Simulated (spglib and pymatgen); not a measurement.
```yaml
crystal:
  lattice:
    - [3.64099, 0.00000, 0.00000]
    - [0.00000, 3.64099, 0.00000]
    - [0.00000, 0.00000, 3.64099]
  atoms:
    - { symbol: Lu, position: [0.50000, 0.50000, 0.50000] }
    - { symbol: Cd, position: [0.00000, 0.00000, 0.00000] }
```

Task: Compute the reciprocal basis b1, b2, b3 (a_i·b_j = 2π δ_ij).

Result: rows in 1/Å:
```
1.7257  0.0000  0.0000
0.0000  1.7257  0.0000
0.0000  0.0000  1.7257
```

Zone volume 5.139 Å⁻³.

Task: Reduce the Γ-centred 10×10×10 Monkhorst–Pack mesh by symmetry and time reversal: how many points are left?

Result: 56 of 1000.

The structure is the DFT-relaxed one (GGA, GGA+U or r2SCAN) of Materials Project entry mp-2217. By spglib and pymatgen, symprec 0.01 Å.
